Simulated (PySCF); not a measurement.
Gas-phase reaction: trisilylamine = NH₂ + H + 3 SiH₂

Method: PySCF energies plus ideal-gas RRHO corrections (1 bar). † marks an energy on the PBE0/def2-TZVP geometry and frequencies; other levels use their own. 6-31G* has spherical d functions here. Open shells (unrestricted): NH₂ (multiplicity 2), H (multiplicity 2); the rest are closed-shell singlets.

```csv
level,"ΔH°(298 K), kJ"
BLYP/def2-TZVP†,(withheld)
HF/6-31G*,1083
HF/def2-TZVP†,1124
PBE/def2-SVP,(withheld)
PBE/def2-TZVP†,1249
LDA/def2-TZVP†,(withheld)
ωB97X-V/def2-TZVP†,1318
```

### Question
Some entries are withheld; supply them.

### Answer

- BLYP/def2-TZVP†, ΔH°(298 K), kJ: 1179
- PBE/def2-SVP, ΔH°(298 K), kJ: 1247
- LDA/def2-TZVP†, ΔH°(298 K), kJ: 1426
